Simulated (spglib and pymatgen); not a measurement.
Ti$_{4}$CoS$_{8}$ in C2/m

Space group C2/m (No. 12); a = 11.3814 Å, b = 6.8337 Å, c = 8.1771 Å, α = γ = 90.00°, β = 133.78°

| atom | site | symmetry | x | y | z |
|---|---|---|---|---|---|
| Ti | 4i | m | 0.2569 | 0.0000 | 0.0051 |
| Ti | 4h | 2 | 0.5000 | 0.2418 | 0.5000 |
| Co | 2a | 2/m | 0.0000 | 0.0000 | 0.0000 |
| S | 4i | m | 0.0355 | 0.0000 | 0.3286 |
| S | 4i | m | 0.0443 | 0.5000 | 0.3342 |
| S | 8j | 1 | 0.2067 | 0.2460 | 0.1670 |

### Question
List all atoms of the conventional cell.

### Answer
26 atoms, in fractional coordinates:

```csv
atom,x,y,z
Ti,0.2431,0.5000,0.9949
Ti,0.2569,0.0000,0.0051
Ti,0.7431,0.0000,0.9949
Ti,0.7569,0.5000,0.0051
Ti,0.0000,0.2582,0.5000
Ti,0.0000,0.7418,0.5000
Ti,0.5000,0.2418,0.5000
Ti,0.5000,0.7582,0.5000
Co,0.0000,0.0000,0.0000
Co,0.5000,0.5000,0.0000
S,0.0355,0.0000,0.3286
S,0.4645,0.5000,0.6714
S,0.5355,0.5000,0.3286
S,0.9645,0.0000,0.6714
S,0.0443,0.5000,0.3342
S,0.4557,0.0000,0.6658
S,0.5443,0.0000,0.3342
S,0.9557,0.5000,0.6658
S,0.2067,0.2460,0.1670
S,0.2067,0.7540,0.1670
S,0.2933,0.2540,0.8330
S,0.2933,0.7460,0.8330
S,0.7067,0.2540,0.1670
S,0.7067,0.7460,0.1670
S,0.7933,0.2460,0.8330
S,0.7933,0.7540,0.8330
```

Coordinates from mp-1105097 of the Materials Project (computed, not measured). By spglib and pymatgen, symprec 0.01 Å.
